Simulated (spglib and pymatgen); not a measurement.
Space group I-4 (No. 82); a = 6.149 Å, b = 6.149 Å, c = 11.822 Å, α = 90.00°, β = 90.00°, γ = 90.00°

```csv
atom,site,symmetry,x,y,z
Cd,2d,-4..,0.5000,0.0000,0.2500
Cd,2a,-4..,0.0000,0.0000,0.0000
Sn,2b,-4..,0.0000,0.0000,0.5000
Ge,2c,-4..,0.0000,0.5000,0.2500
As,8g,1,0.2338,0.2629,0.3695
```

In the conventional cell, repeated periodically, the Ge atom at (0.0000, 0.5000, 0.2500) of the first cell is removed; no atom relaxes.

Q: What space group results, and how do the sites split?

A: Tetragonal, point group -4 (order 4, from 4), Pearson symbol tP15. Sites in one of the equivalent settings:

Space group P-4 (No. 81); a = 6.1491 Å, b = 6.1491 Å, c = 11.8219 Å, α = 90.00°, β = 90.00°, γ = 90.00°

| atom | site | symmetry | x | y | z |
|---|---|---|---|---|---|
| Cd | 1a | -4.. | 0.0000 | 0.0000 | 0.0000 |
| Cd | 2g | 2.. | 0.0000 | 0.5000 | 0.2500 |
| Sn | 2g | 2.. | 0.5000 | 0.0000 | 0.2500 |
| As | 4h | 1 | 0.7338 | 0.2629 | 0.1195 |
| Cd | 1d | -4.. | 0.5000 | 0.5000 | 0.5000 |
| Ge | 1b | -4.. | 0.0000 | 0.0000 | 0.5000 |
| As | 4h | 1 | 0.2371 | 0.2339 | 0.3805 |

The structure is the DFT-relaxed one (GGA, GGA+U or r2SCAN) of Materials Project entry mp-1226967. By spglib and pymatgen, symprec 0.01 Å.
